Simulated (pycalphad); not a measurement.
An equivalent pycalphad script:

```python
from pycalphad import Database, equilibrium, calculate, variables as v
import numpy as np
db = Database('COST507.tdb')
comps = ['SN', 'AL', 'VA']
phases = ['BCT_A5', 'FCC_A1', 'LIQUID']
eq = equilibrium(db, comps, phases, {v.X('AL'): 0.0057, v.T: np.arange(650, 299, -10), v.P: 101325, v.N: 1}, output=['HM', 'SM'])
```

All values are pycalphad results on the COST 507 light-alloy database (1999) (1 atm), not direct measurements. The database dates from 1999; later assessments differ in places, in temperatures and in the compounds included. Amounts are mole fractions of atoms.

Results at three of the temperatures:

```
T = 650.00 K, P = 101325 Pa, N = 1 mol of atoms
G = -39707 J/mol, H = 17298 J/mol, S = 87.70 J/(mol K)  (SER reference)
chemical potentials (J/mol): Sn -39728, Al -35983
phase             fraction      x(Sn)      x(Al)
LIQUID              1.0000     0.9943     0.0057
```

```
T = 630.00 K, P = 101325 Pa, N = 1 mol of atoms
G = -37962 J/mol, H = 16726 J/mol, S = 86.81 J/(mol K)  (SER reference)
chemical potentials (J/mol): Sn -37985, Al -33833
phase             fraction      x(Sn)      x(Al)
LIQUID              1.0000     0.9943     0.0057
```

```
T = 600.00 K, P = 101325 Pa, N = 1 mol of atoms
G = -35378 J/mol, H = 15865 J/mol, S = 85.41 J/(mol K)  (SER reference)
chemical potentials (J/mol): Sn -35406, Al -30641
phase             fraction      x(Sn)      x(Al)
LIQUID              1.0000     0.9943     0.0057
```

Changes of the phase set, refined by bisection:

```csv
T (K),phases above,phases below
504.3,LIQUID,BCT_A5 + LIQUID
503.6,BCT_A5 + LIQUID,BCT_A5
458.9,BCT_A5,BCT_A5 + FCC_A1
```

FCC_A1 is fcc; BCT_A5 is bct (Sn).
